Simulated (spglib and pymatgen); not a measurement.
```cif
data_Fe36Sn36Y6
_chemical_formula_sum 'Y6 Fe36 Sn36'
_space_group_name_H-M_alt 'Immm'
_space_group_IT_number 71
_space_group_name_Hall '-I 2 2'
_cell_length_a 5.40178
_cell_length_b 8.99390
_cell_length_c 28.25064
_cell_angle_alpha 90.000
_cell_angle_beta 90.000
_cell_angle_gamma 90.000
loop_
_space_group_symop_operation_xyz
  'x, y, z'
  '-x, -y, -z'
  '-x, -y, z'
  'x, y, -z'
  'x, -y, -z'
  '-x, y, z'
  '-x, y, -z'
  'x, -y, z'
  'x+1/2, y+1/2, z+1/2'
  '-x+1/2, -y+1/2, -z+1/2'
  '-x+1/2, -y+1/2, z+1/2'
  'x+1/2, y+1/2, -z+1/2'
  'x+1/2, -y+1/2, -z+1/2'
  '-x+1/2, y+1/2, z+1/2'
  '-x+1/2, y+1/2, -z+1/2'
  'x+1/2, -y+1/2, z+1/2'
loop_
_atom_site_label
_atom_site_type_symbol
_atom_site_symmetry_multiplicity
_atom_site_Wyckoff_symbol
_atom_site_fract_x
_atom_site_fract_y
_atom_site_fract_z
_atom_site_occupancy
Y1 Y 2 a 0.00000 0.00000 0.00000 1
Y2 Y 4 j 0.50000 0.00000 0.16830 1
Fe1 Fe 4 h 0.50000 0.24580 0.00000 1
Fe2 Fe 8 k 0.25000 0.25000 0.25000 1
Fe3 Fe 8 l 0.00000 0.24780 0.16650 1
Fe4 Fe 16 o 0.24960 0.24690 0.08360 1
Sn1 Sn 4 g 0.00000 0.33580 0.00000 1
Sn2 Sn 4 i 0.00000 0.00000 0.44490 1
Sn3 Sn 4 i 0.00000 0.00000 0.11220 1
Sn4 Sn 4 i 0.00000 0.00000 0.22350 1
Sn5 Sn 4 j 0.50000 0.00000 0.05600 1
Sn6 Sn 4 j 0.00000 0.50000 0.11020 1
Sn7 Sn 4 j 0.00000 0.50000 0.22000 1
Sn8 Sn 8 l 0.00000 0.16340 0.33350 1
```

List the strongest reflections for Ag Kα radiation (λ = 0.560885 Å).

Simulated powder pattern, Ag Kα, λ = 0.560885 Å (kinematic, ideal powder, no thermal factors, no anomalous dispersion; the 30 strongest lines at most, above 1 %, up to 2θ = 30°):

```tsv
2θ (°)	d (Å)	I/Imax (%)	hkl
9.92	3.244	13	(123)
10.80	2.981	11	(031)
11.86	2.714	100	(109)
11.92	2.701	50	(200)
12.49	2.577	18	(132)
13.11	2.458	17	(134)
13.68	2.354	14	(0 0 12)
13.75	2.343	29	(206)
13.86	2.324	93	(129)
13.91	2.315	46	(220)
14.33	2.248	40	(040)
15.31	2.105	13	(138)
15.45	2.086	40	(0 2 12)
15.51	2.078	77	(226)
15.89	2.029	15	(046)
15.90	2.027	31	(143)
18.64	1.731	13	(149)
20.59	1.569	11	(0 0 18)
20.69	1.562	22	(309)
21.82	1.482	12	(0 2 18)
21.91	1.475	25	(329)
23.23	1.393	10	(2 4 12)
23.85	1.357	38	(2 0 18)
23.97	1.350	19	(400)
24.68	1.312	44	(169)
24.71	1.311	22	(260)
27.94	1.162	20	(2 4 18)
28.04	1.158	10	(440)
28.65	1.134	11	(4 2 12)
29.99	1.084	11	(0 6 18)
```

Coordinates from mp-1201703 of the Materials Project (computed, not measured). By spglib and pymatgen, symprec 0.01 Å.
